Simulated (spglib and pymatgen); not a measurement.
The cell below is in an arbitrary setting: basis, origin, orientation and order of atoms are not standard.

```
CELL_PARAMETERS angstrom
      5.02627    -6.16427     3.78077
      5.02627     6.16427     3.78077
      0.00000     6.16427     3.78077
ATOMIC_POSITIONS crystal
  Cu 0.87650 0.77487 0.24190
  Cu 0.87650 0.27487 0.24190
  Cu 0.37650 0.27487 0.24190
  Cu 0.37650 0.77487 0.24190
  Se 0.56950 0.26737 0.05640
  Se 0.06950 0.89637 0.42740
  Se 0.68350 0.65337 0.05640
  Se 0.18350 0.15337 0.05640
  Se 0.56950 0.39637 0.42740
  Se 0.18350 0.28237 0.42740
  Se 0.06950 0.76737 0.05640
  Se 0.68350 0.78237 0.42740
```

Task: What is the symmetry of this crystal? Give space group, standard cell and sites.

Result: Orthorhombic, point group mmm, Pearson symbol oP6; the primitive cell holds 6 atoms. Sites, in one of the equivalent choices of origin:

Space group Pnnm (No. 58); a = 5.0263 Å, b = 6.1643 Å, c = 3.7808 Å, α = β = γ = 90.00°

| atom | site | symmetry | x | y | z |
|---|---|---|---|---|---|
| Cu | 2a | ..2/m | 0.0000 | 0.0000 | 0.0000 |
| Se | 4g | ..m | 0.1855 | 0.3860 | 0.0000 |

Coordinates from mp-2000 of the Materials Project (computed, not measured). Analysis: spglib and pymatgen, 0.01 Å.
